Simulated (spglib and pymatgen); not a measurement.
Simulated powder pattern, Co Kα, λ = 1.79026 Å (kinematic, ideal powder, no thermal factors, no anomalous dispersion; the 14 strongest lines at most, above 1 %, up to 2θ = 90°):

```
2θ (°)  I/Imax (%)
------  ----------
20.82           23
27.54           14
36.29          6.6
40.88           15
42.21          100
42.37           20
52.27           33
56.86          7.0
56.99           11
60.34          5.1
68.40          6.6
69.46           20
77.05           11
77.39           18
```

**Question.** Pick the candidate that matches the pattern.
A) Dy(SiAg)2, I4/mmm (No. 139), a = b = 4.1295 Å, c = 10.7158 Å, α = β = γ = 90.00°
B) Dy(SiOs)2, I4/mmm (No. 139), a = b = 4.1697 Å, c = 9.5792 Å, α = β = γ = 90.00°
C) EuSi3Ir, I4mm (No. 107), a = b = 4.2555 Å, c = 9.9599 Å, α = β = γ = 90.00°
D) Dy(SiIr)2, I4/mmm (No. 139), a = b = 4.0646 Å, c = 9.9082 Å, α = β = γ = 90.00°

**Answer.** D, Dy(SiIr)2, I4/mmm (No. 139), a = b = 4.0646 Å, c = 9.9082 Å, α = β = γ = 90.00°

Other candidates: Dy(SiOs)2, DFT-relaxed, Materials Project mp-12088; EuSi3Ir, DFT-relaxed, Materials Project mp-1069707; Dy(SiAg)2, DFT-relaxed, Materials Project mp-1206850.

Structure: Materials Project mp-4065, relaxed with DFT. Analysis: spglib and pymatgen, 0.01 Å.
